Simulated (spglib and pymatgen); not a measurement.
Space group P-1 (No. 2); a = 6.2823 Å, b = 6.7515 Å, c = 7.6147 Å, α = 83.46°, β = 87.66°, γ = 69.85°

```json
[
 {"atom": "K", "site": "2i", "symmetry": "1", "x": "0.3466", "y": "0.1725", "z": "0.8326"},
 {"atom": "K", "site": "2i", "symmetry": "1", "x": "0.2005", "y": "0.6957", "z": "0.0245"},
 {"atom": "K", "site": "2i", "symmetry": "1", "x": "0.7250", "y": "0.1858", "z": "0.4410"},
 {"atom": "Si", "site": "2i", "symmetry": "1", "x": "0.2194", "y": "0.2404", "z": "0.2681"},
 {"atom": "Cu", "site": "1g", "symmetry": "-1", "x": "0.0000", "y": "0.5000", "z": "0.5000"},
 {"atom": "O", "site": "2i", "symmetry": "1", "x": "0.4358", "y": "0.2746", "z": "0.1578"},
 {"atom": "O", "site": "2i", "symmetry": "1", "x": "0.1678", "y": "0.0326", "z": "0.2150"},
 {"atom": "O", "site": "2i", "symmetry": "1", "x": "0.0164", "y": "0.5416", "z": "0.7534"},
 {"atom": "O", "site": "2i", "symmetry": "1", "x": "0.2560", "y": "0.2305", "z": "0.4880"}
]
```

Q: Expand the sites to the full conventional cell.

A: 17 atoms, in fractional coordinates:

```csv
atom,x,y,z
K,0.3466,0.1725,0.8326
K,0.6534,0.8275,0.1674
K,0.2005,0.6957,0.0245
K,0.7995,0.3043,0.9755
K,0.2750,0.8142,0.5590
K,0.7250,0.1858,0.4410
Si,0.2194,0.2404,0.2681
Si,0.7806,0.7596,0.7319
Cu,0.0000,0.5000,0.5000
O,0.4358,0.2746,0.1578
O,0.5642,0.7254,0.8422
O,0.1678,0.0326,0.2150
O,0.8322,0.9674,0.7850
O,0.0164,0.5417,0.7534
O,0.9836,0.4583,0.2466
O,0.2560,0.2305,0.4880
O,0.7440,0.7695,0.5120
```

Structure: Materials Project mp-560675, relaxed with DFT. Analysis: spglib and pymatgen, 0.01 Å.
